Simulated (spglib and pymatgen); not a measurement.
```cif
data_Cu4K4S12Zr4
_chemical_formula_sum 'K4 Zr4 Cu4 S12'
_space_group_name_H-M_alt 'Cmcm'
_space_group_IT_number 63
_space_group_name_Hall '-C 2c 2'
_cell_length_a 3.75339
_cell_length_b 14.10909
_cell_length_c 9.80711
_cell_angle_alpha 90.000
_cell_angle_beta 90.000
_cell_angle_gamma 90.000
loop_
_atom_site_label
_atom_site_type_symbol
_atom_site_symmetry_multiplicity
_atom_site_Wyckoff_symbol
_atom_site_fract_x
_atom_site_fract_y
_atom_site_fract_z
_atom_site_occupancy
K1 K 4 c 0.00000 0.74503 0.25000 1
Zr1 Zr 4 a 0.00000 0.00000 0.00000 1
Cu1 Cu 4 c 0.00000 0.46651 0.25000 1
S1 S 4 c 0.00000 0.06358 0.25000 1
S2 S 8 f 0.00000 0.37914 0.05493 1
```

Q: Describe the stacking of atomic layers parallel to (100) and the surface mesh of an ideal cut.

A: Surface mesh 9.807 Å × 14.109 Å, angle 90.0°, area 138.37 Å². The stacking repeats (up to a lateral shift) every 1.877 Å. Layers (atoms within 0.1 Å grouped), per mesh:

```
layer  height (Å)          atoms  gap to next (Å)
-----  ----------  -------------  ---------------
1            0.00  Cu2 K2 S6 Zr2             1.88
```

Coordinates from mp-9317 of the Materials Project (computed, not measured). (spglib and pymatgen; tolerance 0.01 Å.)
